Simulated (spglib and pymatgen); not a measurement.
Tb(SiOs)₂: tetragonal, a = 4.1743 Å, b = 4.1743 Å, c = 9.6106 Å, α = 90.00°, β = 90.00°, γ = 90.00°.

### Question
Give the spacings of the planes (032) and (1 -1 2) and the angle between them.

### Answer
d(032) = 1.337 Å, d(1 -1 2) = 2.515 Å, angle between normals 115.7°; both lie in the zone [8 2 -3].

### Question
Give the spacings of the planes (120) and (1 -1 1) and the angle between them.

### Answer
d(120) = 1.867 Å, d(1 -1 1) = 2.822 Å, angle between normals 107.6°; both lie in the zone [2 -1 -3].

### Question
Give the spacings of the planes (-1 3 1) and (3 -1 -2) and the angle between them.

### Answer
d(-1 3 1) = 1.308 Å, d(3 -1 -2) = 1.273 Å, angle between normals 127.5°; both lie in the zone [-5 1 -8].

Coordinates from mp-5429 of the Materials Project (computed, not measured). By spglib and pymatgen, symprec 0.01 Å.
